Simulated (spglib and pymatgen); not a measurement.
## K₂LiIrF₆ structure problem

Space group Fm-3m (No. 225); a = 8.235 Å, b = 8.235 Å, c = 8.235 Å, α = 90.00°, β = 90.00°, γ = 90.00°

```csv
atom,site,symmetry,x,y,z
K,8c,-43m,0.2500,0.2500,0.2500
Li,4b,m-3m,0.5000,0.5000,0.5000
Ir,4a,m-3m,0.0000,0.0000,0.0000
F,24e,4m.m,0.0000,0.0000,0.2476
```

Question: With the formal charges K +1, Li +1, Ir +3, F -1, give the electrostatic site potentials and the Ewald energy per formula unit.

Answer: Ewald energy -93.31 eV per K2LiIrF6 (-9003 kJ/mol). Potentials: K (8c) -9.42 V, Li (4b) -15.22 V, Ir (4a) -28.07 V, F (24e) 11.39 V (zero of potential: the cell average). This is the point-charge term alone, without repulsion, polarisation or covalency.

Coordinates from mp-1111926 of the Materials Project (computed, not measured). By spglib and pymatgen, symprec 0.01 Å.
